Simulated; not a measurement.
Seven cases of atomisation energy with Al to Br (electronic energies, kcal/mol); geometries: B3LYP-D3(BJ)/def2-TZVP. The cases were drawn at random from those of this class that have a high level and all functionals, leaving out states under which another spin lies or may lie. Left out are anions, K, Ca, elements past Kr, ionisation of Li, Na and Mg, pi-pi* triplets of linear molecules and other triplets made from a closed-shell parent. Runs that doubt their state, and full CI more than 15 mEh from coupled cluster, are set aside; a case stays where another high level and all functionals remain. AFQMC serves as high level only in triple zeta or larger, with a steady walk, a bar under 0.8 kcal/mol and agreement with other high levels or trials where they ran; where none ran, an unstable determinant or (outside 3d species) a high T1 diagnostic also bars it, so strongly correlated cases are thinned. No case was kept or dropped by the size of a functional's miss. High levels with a bar over 0.5 kcal/mol are left out too, and the seventh case lies inside the range of the six. Affinities count positive where energy is released, gaps as the second state minus the first. B3LYP is by the program in def2-TZVPD. High levels: P = CCSD(T)/CBS(cc-pV(Q+d)Z,cc-pV(5+d)Z) + [CCSDT(Q) - CCSD(T)]/cc-pV(D+d)Z + core + X2C; Q = CCSD(T)/CBS(cc-pV(Q+d)Z,cc-pV(5+d)Z) + [CCSDT(Q) - CCSD(T)]/cc-pV(Q+d)Z + [CCSDTQ - CCSDT(Q)]/cc-pV(D+d)Z + core + X2C; R = CCSD(T)/CBS(cc-pV(T+d)Z,cc-pV(Q+d)Z) + [CCSDT(Q) - CCSD(T)]/cc-pV(D+d)Z + core + X2C; S = CCSD(T)/CBS(cc-pVQZ,cc-pV5Z) + [CCSDT(Q) - CCSD(T)]/cc-pV5Z + [CCSDTQ - CCSDT(Q)]/cc-pVDZ; T = CCSD(T)/CBS(def2-TZVPP,def2-QZVPP) + [CCSDT(Q) - CCSD(T)]/def2-QZVPP + [FCI - CCSDT(Q)]/def2-SVP; U = CCSD(T)/CBS(def2-TZVPP,def2-QZVPP) + [CCSDT(Q) - CCSD(T)]/def2-SVP. UHF or UKS for unpaired electrons; spin-orbit terms are left out. Correlated methods leave the cores frozen (noble-gas shells, and filled d and f shells in the p block). Rows without X2C or -DK are non-relativistic. CBS(X,Y): correlation extrapolated as X^-3, Hartree-Fock from the larger set (Q,5: extrapolated as (X+1)exp(-9√X)). A bracket is a step between two methods taken in the basis named. The functionals are non-relativistic, so their misses hold any scalar relativity. 'core' is core correlation in cc-pwCVTZ (1s frozen past Ne), 'X2C' scalar relativity in cc-pVTZ-DK, both at CCSD(T). Full CI freezes restricted core orbitals, also for open shells; the composite that ends in it estimates full CI at the basis-set limit. For partners of very few electrons the exact lower level stands in for a higher one. The T1 diagnostic of MgO ([O]=[Mg], singlet) reaches 0.062 in the sets run. The restricted determinant of MgO ([O]=[Mg], singlet) is unstable towards broken spin symmetry in at least one set run. The restricted determinant of HClSi ([SiH]Cl, singlet) is unstable towards broken spin symmetry in at least one set run. The UHF reference of AsGa ([Ga]=[As], triplet) is spin-contaminated (<S^2> up to 0.08 over the pure value in the sets run). The determinant of AsGa ([Ga]=[As], triplet) is a saddle point of the SCF energy; a lower one exists, which strains HF and MP2.

```tsv
case	B3LYP	level	high level
GeHCl2 (SMILES [Cl][GeH][Cl], doublet)	222.9	U	231.7
MgO (SMILES [O]=[Mg])	52.0	T	61.2
SiHCl (SMILES [SiH]Cl)	175.6	Q	179.7
SiClF3 (chloro(trifluoro)silane, SMILES F[Si](F)(F)Cl)	506.7	P	529.2
SiNH2F3 (SMILES N[Si](F)(F)F)	697.6	R	714.9
GaAs (SMILES [Ga]=[As], triplet)	44.8	S	41.9
CCl3 (SMILES Cl[C](Cl)Cl, doublet)	236.8	R	withheld
```

Fit a straight line from B3LYP to the high level over the first six rows by least squares, predict the seventh, and compare with the calculation.

Means: B3LYP 283.27, high level 293.10. Sxx = 347181, Sxy = 356968, slope 1.0282, intercept +1.85 kcal/mol; residual standard deviation 5.8 kcal/mol. Seventh row: 1.0282·(236.8) +1.85 = 245.3 kcal/mol. The calculation gave 245.3 kcal/mol: the line differs from it by +0.0, B3LYP itself by -8.5.
